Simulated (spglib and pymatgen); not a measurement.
**K3IrCl6: a form to analyse**

```cif
data_Cl24Ir4K12
_chemical_formula_sum 'K12 Ir4 Cl24'
_space_group_name_H-M_alt 'P21/c'
_space_group_IT_number 14
_space_group_name_Hall '-P 2ybc'
_cell_length_a 12.57407
_cell_length_b 7.48693
_cell_length_c 11.91599
_cell_angle_alpha 90.000
_cell_angle_beta 108.191
_cell_angle_gamma 90.000
loop_
_space_group_symop_operation_xyz
  'x, y, z'
  '-x, -y, -z'
  '-x, y+1/2, -z+1/2'
  'x, -y+1/2, z+1/2'
loop_
_atom_site_label
_atom_site_type_symbol
_atom_site_symmetry_multiplicity
_atom_site_Wyckoff_symbol
_atom_site_fract_x
_atom_site_fract_y
_atom_site_fract_z
_atom_site_occupancy
K1 K 4 e 0.18190 0.06720 0.38600 1
K2 K 4 e 0.18250 0.57030 0.23390 1
K3 K 4 e 0.40240 0.04410 0.14300 1
Ir1 Ir 2 a 0.00000 0.00000 0.00000 1
Ir2 Ir 2 d 0.50000 0.00000 0.50000 1
Cl1 Cl 4 e 0.38240 0.49730 0.12080 1
Cl2 Cl 4 e 0.62420 0.31270 0.14060 1
Cl3 Cl 4 e 0.40840 0.25940 0.39940 1
Cl4 Cl 4 e 0.14050 0.20500 0.10300 1
Cl5 Cl 4 e 0.85200 0.19270 0.00530 1
Cl6 Cl 4 e 0.00060 0.37020 0.31910 1
```

Problem. List the strongest reflections for Cu Kα radiation (λ = 1.54184 Å).

Solution. Simulated powder pattern, Cu Kα, λ = 1.54184 Å (kinematic, ideal powder, no thermal factors, no anomalous dispersion; the 30 strongest lines at most, above 1 %, up to 2θ = 90°):

| 2θ (°) | I/Imax (%) | hkl |
|---|---|---|
| 14.83 | 100 | (-1 1 1)+(200) |
| 15.66 | 22 | (002) |
| 17.12 | 51 | (111) |
| 17.91 | 17 | (-2 0 2) |
| 23.77 | 10 | (020) |
| 24.35 | 26 | (-3 1 1) |
| 24.82 | 7.9 | (202) |
| 25.38 | 30 | (-1 1 3) |
| 28.13 | 10 | (220) |
| 28.59 | 16 | (311)+(022) |
| 29.48 | 5.2 | (113) |
| 32.43 | 5.9 | (-1 1 4) |
| 33.28 | 6.2 | (-3 2 2) |
| 34.63 | 30 | (222) |
| 36.28 | 12 | (-4 0 4)+(-3 2 3) |
| 37.93 | 13 | (-4 2 2)+(-5 1 1) |
| 38.56 | 7.7 | (420) |
| 41.04 | 5.2 | (-3 1 5) |
| 42.15 | 6.1 | (-3 3 1) |
| 42.79 | 8.8 | (-1 3 3)+(511) |
| 43.84 | 5.6 | (-4 2 4) |
| 44.67 | 7.5 | (115) |
| 44.89 | 7.0 | (331) |
| 45.50 | 13 | (422)+(133) |
| 45.56 | 6.9 | (-3 3 3)+(600) |
| 47.48 | 6.2 | (-5 1 5)+(430) |
| 49.90 | 5.2 | (-6 2 2) |
| 52.13 | 9.4 | (-2 2 6) |
| 53.15 | 6.9 | (-5 3 3)+(-7 1 1) |
| 58.47 | 5.8 | (711)+(-2 4 4) |

Coordinates from mp-541141 of the Materials Project (computed, not measured). Worked out with spglib and pymatgen to 0.01 Å.
